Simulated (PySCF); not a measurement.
MgFI, SMILES [F][Mg][I].

Geometry optimised at PBE0-D3(BJ)/def2-TZVP. The def2 effective core potentials stand for the cores of I; spin–orbit coupling is left out.

The numbers are results of TDA-LC-ωPBE/def2-SVPD (PySCF), not measurements.

Vertical excitations; the highest root listed may be one member of a degenerate set. Gas-phase values at a fixed geometry. State labels are in the subgroup C2v.

| state | symmetry | energy (eV) | λ (nm) | f | main pairs |
|---|---|---|---|---|---|
| S1 | B2 | 5.56 | 223 | 0.060 | HOMO→LUMO (degenerate set) |
| S2 | B1 | 5.56 | 223 | 0.060 | HOMO−1→LUMO (degenerate set) |
| S3 | A1 | 6.88 | 180 | 0.000 | HOMO→LUMO+2, HOMO−1→LUMO+1, HOMO→LUMO+6, HOMO−1→LUMO+5 (degenerate set) |
| S4 | A2 | 6.88 | 180 | 0.000 | HOMO−1→LUMO+2, HOMO→LUMO+1, HOMO−1→LUMO+6, HOMO→LUMO+5 (degenerate set) |
| S5 | A2 | 6.90 | 180 | 0.000 | HOMO→LUMO+1 34 %, HOMO−1→LUMO+2 34 %, HOMO→LUMO+5 9 %, HOMO−1→LUMO+6 9 % |
| S6 | A1 | 6.90 | 180 | 0.065 | HOMO−2→LUMO 63 %, HOMO−1→LUMO+1 11 %, HOMO→LUMO+2 11 % |
| S7 | B2 | 7.73 | 160 | 0.039 | HOMO−3→LUMO (degenerate set) |
| S8 | B1 | 7.73 | 160 | 0.039 | HOMO−4→LUMO (degenerate set) |
| S9 | A1 | 7.92 | 157 | 0.845 | HOMO−2→LUMO 28 %, HOMO→LUMO+2 24 %, HOMO−1→LUMO+1 24 %, HOMO−1→LUMO+5 6 % |
| S10 | B2 | 8.01 | 155 | 0.044 | HOMO→LUMO+3 56 %, HOMO→LUMO+9 19 %, HOMO−2→LUMO+2 9 % |
| T1 | B1 | 5.23 | 237 | 0 | HOMO−1→LUMO (degenerate set) |
| T2 | B2 | 5.23 | 237 | 0 | HOMO→LUMO (degenerate set) |
| T3 | A1 | 5.94 | 209 | 0 | HOMO−2→LUMO 59 %, HOMO−1→LUMO+1 9 %, HOMO→LUMO+2 9 % |
| T4 | A1 | 6.57 | 189 | 0 | HOMO−2→LUMO 28 %, HOMO→LUMO+2 22 %, HOMO−1→LUMO+1 22 %, HOMO→LUMO+6 6 % |
Triplets are in the Tamm–Dancoff approximation.
